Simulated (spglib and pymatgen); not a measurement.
**Ga(MoS2)4: a form to analyse**

Space group R3m, hexagonal axes (No. 160); a = b = 6.987 Å, c = 16.837 Å, α = β = 90.00°, γ = 120.00°

```json
[
 {"atom": "Ga", "site": "3a", "symmetry": "3m", "x": "0.0000", "y": "0.0000", "z": "0.0007"},
 {"atom": "Mo", "site": "9b", "symmetry": ".m", "x": "0.0575", "y": "0.5288", "z": "0.1322"},
 {"atom": "Mo", "site": "3a", "symmetry": "3m", "x": "0.0000", "y": "0.0000", "z": "0.5981"},
 {"atom": "S", "site": "3a", "symmetry": "3m", "x": "0.0000", "y": "0.0000", "z": "0.3676"},
 {"atom": "S", "site": "9b", "symmetry": ".m", "x": "0.3634", "y": "0.1817", "z": "0.0437"},
 {"atom": "S", "site": "3a", "symmetry": "3m", "x": "0.0000", "y": "0.0000", "z": "0.8633"},
 {"atom": "S", "site": "9b", "symmetry": ".m", "x": "0.1538", "y": "0.3077", "z": "0.2089"}
]
```

Task: List the spots of the zero-order Laue zone for the beam along [001].

Result: one of each Friedel pair, out to 0.57 1/Å (kinematic intensities, thin crystal, no double diffraction; above 0.5 % of the strongest):

| hkl | g (1/Å) | d (Å) | I (%) |
|---|---|---|---|
| 2 -1 0 | 0.286 | 3.494 | 6.1 |
| 110 | 0.286 | 3.494 | 6.1 |
| 1 -2 0 | 0.286 | 3.494 | 6.1 |
| 300 | 0.496 | 2.017 | 22 |
| 3 -3 0 | 0.496 | 2.017 | 22 |
| 030 | 0.496 | 2.017 | 22 |
| 4 -2 0 | 0.572 | 1.747 | 100 |
| 220 | 0.572 | 1.747 | 100 |
| 2 -4 0 | 0.572 | 1.747 | 100 |

Coordinates from mp-559694 of the Materials Project (computed, not measured). (spglib and pymatgen; tolerance 0.01 Å.)
